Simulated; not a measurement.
Input (B3LYP-D3(BJ)/def2-TZVP):

Input for the program:
```yaml
crystal:
  periodic: [false, false, false]
  atoms:
    - {symbol: Ta, position_ang: [0.00620825, 0.00626238, 0.00270365]}
    - {symbol: H, position_ang: [1.34065295, -0.25975142, 1.23638587]}
    - {symbol: H, position_ang: [-1.31060826, 1.05403190, 0.73790260]}
    - {symbol: H, position_ang: [-0.70679696, -1.61248824, -0.49060781]}
    - {symbol: H, position_ang: [0.70178968, 0.84288048, -1.47715114]}
basis:
  gaussian:
    orbitals: def2-TZVP
hamiltonian:
  xc: b3lyp
  dispersion: d3bj
total_charge: 1
relax: {f_tol: 0.002, max_steps: 150}
```

End of the output:

```
reference -1606.44383817 eV, -59.0357221660 hartree; 8, 8 occupied and 56, 56 virtual orbitals, 550 factors
relax step   5: F+E_penalty+E_count = -1606.54375933 eV  Δ(F+E_penalty+E_count) = -1.434e-5 eV  max|allowed force component| = 4.640e-4 eV/Å  Δτ_max = 0.0016 Å  (22 SCF iters, accepted)
integrals: 0.01 GiB planned
550 factors; their error is unknown
mean field: 0.14 GiB planned
mean field -1606.44361044 eV, -59.0357137970 hartree, gradient 1.3e-5 eV, S^2 0.000000; 1 other end points of the search recorded, 0 dependent functions left out
the calculation of the forces begins
reference -1606.44383817 eV, -59.0357221660 hartree; 8, 8 occupied and 56, 56 virtual orbitals, 550 factors
Total energy: -1606.54398706 eV, -59.0394025698 hartree
Atom 0 at     0.006238     0.006178     0.001812 Å, force     0.000087     0.000073     0.000282 eV/Å
Atom 1 at     1.265736    -0.246033     1.168953 Å, force     0.000264     0.000365    -0.000237 eV/Å
Atom 2 at    -1.236926     0.997514     0.697485 Å, force    -0.000295    -0.000429     0.000058 eV/Å
Atom 3 at    -0.666415    -1.524760    -0.462869 Å, force    -0.000464     0.000235    -0.000139 eV/Å
Atom 4 at     0.662612     0.798037    -1.396147 Å, force     0.000409    -0.000244     0.000037 eV/Å
Dipole moment:    -0.000008    -0.000007    -0.000026 e Å
```

The spin state was set by rule; other spins were not relaxed.
